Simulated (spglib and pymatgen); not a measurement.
Simulated powder pattern, Co Kα, λ = 1.79026 Å (kinematic, ideal powder, no thermal factors, no anomalous dispersion; the 14 strongest lines at most, above 1 %, up to 2θ = 90°):

| 2θ (°) | I/Imax (%) |
|---|---|
| 25.59 | 27 |
| 26.65 | 32 |
| 26.75 | 24 |
| 35.36 | 40 |
| 37.36 | 100 |
| 42.03 | 58 |
| 42.33 | 19 |
| 44.27 | 46 |
| 46.61 | 45 |
| 47.18 | 38 |
| 48.62 | 24 |
| 50.52 | 18 |
| 68.49 | 26 |
| 76.53 | 19 |

Question: Which structure gives this pattern?
A) Sr(CdAs)2, P-3m1 (No. 164), a = b = 4.4830 Å, c = 7.4563 Å, α = β = 90.00°, γ = 120.00°
B) Sr(CdGe)2, I4/mmm (No. 139), a = b = 4.5273 Å, c = 11.6902 Å, α = β = γ = 90.00°
C) Sr(CdP)2, P-3m1 (No. 164), a = b = 4.3595 Å, c = 7.3115 Å, α = β = 90.00°, γ = 120.00°
D) SrCdAu, Pnma (No. 62), a = 7.7393 Å, b = 4.5255 Å, c = 8.9787 Å, α = β = γ = 90.00°

Answer: D, SrCdAu, Pnma (No. 62), a = 7.7393 Å, b = 4.5255 Å, c = 8.9787 Å, α = β = γ = 90.00°

Other candidates: Sr(CdAs)2, DFT-relaxed, Materials Project mp-7771; Sr(CdGe)2, DFT-relaxed, Materials Project mp-7881; Sr(CdP)2, DFT-relaxed, Materials Project mp-8277.

Coordinates from mp-1095513 of the Materials Project (computed, not measured). Analysis: spglib and pymatgen, 0.01 Å.
